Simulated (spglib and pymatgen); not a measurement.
An unreduced description of a crystal follows.

```
ZrCrF6
1.0
   -4.86680     7.31867     5.15035
    0.34113    -3.59708    -4.64071
   -8.62260     2.82230     4.63250
Cr F Zr
1 6 1
Direct
  0.40715   0.92621   0.73274
  0.40715   0.18056   0.98709
  0.91585   0.18056   0.47839
  0.89845   0.67186   0.98709
  0.91585   0.68926   0.47839
  0.40715   0.67186   0.47839
  0.89845   0.16316   0.98709
  0.40715   0.42621   0.23274
```

Task: Find the space group, the conventional cell and the occupied Wyckoff positions.

Result: Cubic, point group m-3m, Pearson symbol cF32; the primitive cell holds 8 atoms. Sites, in one of the equivalent choices of origin:

Space group Fm-3m (No. 225); a = 8.3176 Å, b = 8.3176 Å, c = 8.3176 Å, α = 90.00°, β = 90.00°, γ = 90.00°

| atom | site | symmetry | x | y | z |
|---|---|---|---|---|---|
| Zr | 4b | m-3m | 0.5000 | 0.5000 | 0.5000 |
| Cr | 4a | m-3m | 0.0000 | 0.0000 | 0.0000 |
| F | 24e | 4m.m | 0.0000 | 0.0000 | 0.2544 |

The structure is the DFT-relaxed one (GGA, GGA+U or r2SCAN) of Materials Project entry mp-555506. By spglib and pymatgen, symprec 0.01 Å.
